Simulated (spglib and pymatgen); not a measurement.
```cif
data_Ba20P16
_chemical_formula_sum 'Ba20 P16'
_space_group_name_H-M_alt 'Cmce'
_space_group_IT_number 64
_space_group_name_Hall '-C 2ac 2'
_cell_length_a 16.72893
_cell_length_b 8.43055
_cell_length_c 8.51140
_cell_angle_alpha 90.000
_cell_angle_beta 90.000
_cell_angle_gamma 90.000
loop_
_space_group_symop_operation_xyz
  'x, y, z'
  '-x, -y, -z'
  '-x+1/2, -y, z+1/2'
  'x+1/2, y, -z+1/2'
  'x, -y, -z'
  '-x, y, z'
  '-x+1/2, y, -z+1/2'
  'x+1/2, -y, z+1/2'
  'x+1/2, y+1/2, z'
  '-x+1/2, -y+1/2, -z'
  '-x, -y+1/2, z+1/2'
  'x, y+1/2, -z+1/2'
  'x+1/2, -y+1/2, -z'
  '-x+1/2, y+1/2, z'
  '-x, y+1/2, -z+1/2'
  'x, -y+1/2, z+1/2'
loop_
_atom_site_label
_atom_site_type_symbol
_atom_site_symmetry_multiplicity
_atom_site_Wyckoff_symbol
_atom_site_fract_x
_atom_site_fract_y
_atom_site_fract_z
_atom_site_occupancy
Ba1 Ba 16 g 0.14726 0.33226 0.33743 1
Ba2 Ba 4 b 0.50000 0.50000 0.50000 1
P1 P 8 d 0.30301 0.00000 0.00000 1
P2 P 8 f 0.00000 0.09672 0.09494 1
```

Q: List the strongest reflections for neutron radiation (λ = 1.5401 Å).

A: Simulated powder pattern, neutron, λ = 1.5401 Å (kinematic, ideal powder, no thermal factors, coherent scattering alone; the 30 strongest lines at most, above 1 %, up to 2θ = 90°):

```
2θ (°)  I/Imax (%)             hkl
------  ----------  --------------
25.85           27           (221)
28.39          100           (312)
29.80           52           (022)
29.92           41           (402)
30.07           44           (420)
31.89           64           (421)
32.07           59           (600)
33.72           47           (113)
33.98           51           (131)
40.60           27           (711)
43.11           30           (513)
43.32           31           (531)
44.22           20           (041)
44.34           22           (622)
48.37           21           (333)
53.38           22     (533)+(822)
59.09           22           (714)
59.29           27        (10 0 2)
59.37           28        (10 2 0)
60.34           34           (733)
60.45           26        (10 2 1)
61.89           23           (044)
62.09           36           (515)
62.58           37           (551)
71.43           19           (644)
79.06           27        (11 3 3)
85.65           22           (446)
85.69           19  (517)+(11 3 4)
86.01           25           (464)
86.92           22        (11 5 1)
```

Coordinates from mp-1105231 of the Materials Project (computed, not measured). Worked out with spglib and pymatgen to 0.01 Å.
